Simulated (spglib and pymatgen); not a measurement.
# Ba(PRh)$_{2}$ structure problem

An unreduced description of a crystal follows.

```yaml
crystal:
  lattice:
    - [-12.63682, -13.12825, 6.62387]
    - [3.20947, -1.72608, 1.52412]
    - [5.21179, 4.59510, -0.65222]
  atoms:
    - { symbol: Ba, position: [0.28273, 0.86377, 0.31853] }
    - { symbol: P, position: [0.93366, 0.86377, 0.96946] }
    - { symbol: P, position: [0.63180, 0.86377, 0.66760] }
    - { symbol: Rh, position: [0.03273, 0.36377, 0.06853] }
    - { symbol: Rh, position: [0.53273, 0.36377, 0.56853] }
```

Task: Reduce this cell to its standard setting and name the space group.

Result: Tetragonal, point group 4/mmm, Pearson symbol tI10; the primitive cell holds 5 atoms. Sites, in one of the equivalent choices of origin:

Space group I4/mmm (No. 139); a = 3.950 Å, b = 3.950 Å, c = 12.791 Å, α = 90.00°, β = 90.00°, γ = 90.00°

```tsv
atom	site	symmetry	x	y	z
Ba	2a	4/mmm	0.0000	0.0000	0.0000
P	4e	4mm	0.0000	0.0000	0.3491
Rh	4d	-4m2	0.0000	0.5000	0.2500
```

The structure is the DFT-relaxed one (GGA, GGA+U or r2SCAN) of Materials Project entry mp-8583. Worked out with spglib and pymatgen to 0.01 Å.
